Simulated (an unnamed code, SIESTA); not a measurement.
## LiMg6Mo (P1, 8 atoms in the cell) computed with different codes at matched settings

Self-consistent single point.

```
LiMg6Mo
1.0
    4.92169     0.00000     0.00000
    0.00000     3.05482     5.33328
    0.00000    -3.05482     5.33328
Li Mg Mo
1 6 1
Direct
  0.00598   0.91746   0.92647
  0.03539   0.88034   0.41510
  0.99282   0.44879   0.90405
  0.00995   0.40273   0.44797
  0.48738   0.57180   0.07450
  0.50240   0.07744   0.57974
  0.49885   0.09563   0.06500
  0.46723   0.60581   0.58716
```

Shared settings, as the unnamed code writes them: kpoints.mp_grid.grid = 3 3 3; magnetization.spin_orbit = true; scf.occupations.method = fermi_dirac; scf.occupations.width = 0.05 eV. Potentials and cutoffs stand in the table.

| code | model | pressure (GPa) | largest force (eV/Å) | cutoff |
|---|---|---|---|---|
| unnamed code | PBEsol with spin-orbit coupling, PAW files made with PBE | 0.10 | 1.731 | 420 eV |
| SIESTA | GGA PBEsol with spin-orbit coupling, numerical atomic orbitals DZP, PseudoDojo PBEsol fully relativistic norm-conserving potentials (rewritten from UPF to PSML) | – | 1.939 | grid 350 Ry |

Size of the force on each atom (eV/Å): Sizes of forces hide their directions.

```
code      Li1    Mg2    Mg3    Mg4    Mg5    Mg6    Mg7    Mo8
------  -----  -----  -----  -----  -----  -----  -----  -----
unnamed  0.181  1.504  0.465  0.433  0.739  0.209  0.208  1.731
SIESTA  0.196  1.939  0.541  0.493  1.047  0.350  0.389  1.926
```

A dash marks a value that a program does not give, or that is left out as unsure.

The spread over the programs that give each value: largest force within 0.208 eV/Å.

SIESTA uses small atom-centred bases, whose incompleteness enters pressures, forces and empty levels differently from a plane-wave cutoff.

The shared mesh is coarse (it stands for a supercell whose shortest vector is 15 Å), so the values are not converged in it.

The starting cell comes from a database of computed structures (which also holds hypothetical and non-ambient phases and stackings), without a prior relaxation at this level. Its atoms were displaced at random from the sites of space group no. 38.

Keys are those of the unnamed code.
